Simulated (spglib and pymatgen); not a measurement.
**Cs2PrAgCl6: a form to analyse**

The cell below is in an arbitrary setting: basis, origin, orientation and order of atoms are not standard.

```yaml
crystal:
  lattice:
    - [1.11957, -4.08890, 6.58246]
    - [3.03964, -7.20749, -0.33773]
    - [5.61241, 2.13144, 5.02585]
  atoms:
    - { symbol: Ag, position: [0.36069, 0.77976, 0.04949] }
    - { symbol: Cl, position: [0.36069, 0.03077, 0.79848] }
    - { symbol: Cl, position: [0.36069, 0.52875, 0.79848] }
    - { symbol: Cl, position: [0.36069, 0.52875, 0.30050] }
    - { symbol: Cl, position: [0.85867, 0.03077, 0.30050] }
    - { symbol: Cl, position: [0.86271, 0.52875, 0.79848] }
    - { symbol: Cl, position: [0.36069, 0.03077, 0.30050] }
    - { symbol: Cs, position: [0.86069, 0.52976, 0.29949] }
    - { symbol: Cs, position: [0.86069, 0.02976, 0.79949] }
    - { symbol: Pr, position: [0.36069, 0.27976, 0.54949] }
```

### Question
Determine the space group and list the independent atoms.

### Answer
Cubic, point group m-3m, Pearson symbol cF40; the primitive cell holds 10 atoms. Sites, in one of the equivalent choices of origin:

Space group Fm-3m (No. 225); a = b = c = 11.073 Å, α = β = γ = 90.00°

| atom | site | symmetry | x | y | z |
|---|---|---|---|---|---|
| Cs | 8c | -43m | 0.2500 | 0.2500 | 0.2500 |
| Pr | 4b | m-3m | 0.5000 | 0.5000 | 0.5000 |
| Ag | 4a | m-3m | 0.0000 | 0.0000 | 0.0000 |
| Cl | 24e | 4m.m | 0.0000 | 0.0000 | 0.2510 |

Structure: Materials Project mp-1113236, relaxed with DFT. Analysis: spglib and pymatgen, 0.01 Å.
